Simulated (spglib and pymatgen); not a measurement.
Simulated powder pattern, Cu Kα, λ = 1.54184 Å (kinematic, ideal powder, no thermal factors, no anomalous dispersion; the 14 strongest lines at most, above 1 %, up to 2θ = 90°):

```csv
2θ (°),I/Imax (%)
15.59,18
22.12,20
31.26,100
41.38,11
44.48,12
44.96,21
45.12,13
50.80,13
52.91,19
59.83,6.7
60.87,7.8
74.57,7.8
77.98,7.6
80.70,8.0
```

Question: Which structure gives this pattern?
A. CdAs, Pbca (No. 61), a = 6.0338 Å, b = 7.8732 Å, c = 8.0928 Å, α = β = γ = 90.00°
B. CdO, Fm-3m (No. 225), a = b = c = 4.7220 Å, α = β = γ = 90.00°
C. CdS, P6₃mc (No. 186), a = b = 4.1688 Å, c = 6.7796 Å, α = β = 90.00°, γ = 120.00°
D. CdAs2, I4₁22 (No. 98), a = b = 8.0381 Å, c = 4.7256 Å, α = β = γ = 90.00°

Answer: D, CdAs2, I4₁22 (No. 98), a = b = 8.0381 Å, c = 4.7256 Å, α = β = γ = 90.00°

Other candidates: CdO, DFT-relaxed, Materials Project mp-1132; CdAs, DFT-relaxed, Materials Project mp-7373; CdS, DFT-relaxed, Materials Project mp-672.

The structure is the DFT-relaxed one (GGA, GGA+U or r2SCAN) of Materials Project entry mp-471. (spglib and pymatgen; tolerance 0.01 Å.)
